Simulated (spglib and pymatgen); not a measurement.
Space group Pnma (No. 62); a = 7.229 Å, b = 4.279 Å, c = 11.192 Å, α = β = γ = 90.00°

```
atom  site  symmetry       x       y       z
----  ----  --------  ------  ------  ------
Eu      4c       .m.  0.3548  0.2500  0.3605
Al      4c       .m.  0.0276  0.7500  0.3437
Al      4c       .m.  0.3501  0.2500  0.0631
Ge      4c       .m.  0.1733  0.7500  0.1416
```

Question: Do the factor-group analysis of the Γ-point phonons.

Answer: Point group mmm, 16 atoms in the primitive cell, 48 modes. Γ = 8Ag + 4B1g + 8B2g + 4B3g + 4Au + 8B1u + 4B2u + 8B3u. Acoustic: B1u + B2u + B3u. IR active: 7B1u + 3B2u + 7B3u. Raman active: 8Ag + 4B1g + 8B2g + 4B3g. Silent: 4Au. (Labels as in phonopy's character tables, standard setting.)

The structure is the DFT-relaxed one (GGA, GGA+U or r2SCAN) of Materials Project entry mp-1190090. Analysis: spglib and pymatgen, 0.01 Å.
